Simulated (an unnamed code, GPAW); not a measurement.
An unnamed-code input for a self-consistent single point of TaTi (P1, 2 atoms in the cell) (DFT, LDA (PW92), plane waves, PAW files made with PBE):

Input for the unnamed code:
```yaml
# TaTi
crystal:
  lattice:
    - [1.632875, -2.297495, 0.000000]
    - [1.632875, 2.297495, 0.000000]
    - [0.000000, 0.000000, 4.684130]
  atoms:
    - { symbol: Ti, position_ang: [1.591651, -0.021532, 2.338903] }
    - { symbol: Ta, position_ang: [0.041224, 0.021532, 0.003162] }
kpoints:
  mp_grid:
    grid: [8, 8, 5]
hamiltonian:
  xc: lda
  pseudopotentials:
    paw: { folder: ./paw }
    kind: paw
scf:
  occupations:
    method: gaussian
    width: 0.0147 Ry
output:
  forces: true
  eigenvalues: true
  stress: true
```

**Question.** Translate this input to GPAW.

**Answer.** One input that does it (others would too):

```python
from ase import Atoms
from ase.units import GPa
from gpaw import GPAW, PW

atoms = Atoms(['Ti', 'Ta'],
              cell=[[1.632875, -2.297495, 0.000000],
                    [1.632875, 2.297495, 0.000000],
                    [0.000000, 0.000000, 4.684130]],
              positions=[[1.591651, -0.021532, 2.338903],
                         [0.041224, 0.021532, 0.003162]],
              pbc=True)

calc = GPAW(mode=PW(800),
            xc='LDA',
            kpts={'size': (8, 8, 5), 'gamma': True},
            occupations={'name': 'methfessel-paxton', 'width': 0.2, 'order': 0},
            nbands=-10,
            convergence={'density': 1e-05, 'energy': 1e-05},
            symmetry={'symmorphic': False, 'tolerance': 0.0005},
            maxiter=150)

atoms.calc = calc

energy = atoms.get_potential_energy()
print('Energy (eV):', round(energy, 6))
forces = atoms.get_forces()
print('Forces (eV/Ang):')
print(forces.round(5))
stress = atoms.get_stress()
print('Stress (GPa, Voigt):', (stress / GPa).round(4))
```

Basis settings and potentials, where a program has them, do not carry over. This input uses DFT LDA (Perdew-Wang 92), plane waves, GPAW PAW datasets LDA (gpaw-data 1.0.1). LDA parametrisations can differ slightly between programs. The width in Ry is rounded to four decimals.

The starting cell comes from a database of computed structures (which also holds hypothetical and non-ambient phases and stackings), without a prior relaxation at this level. Its atoms were displaced at random from the sites of space group no. 65.
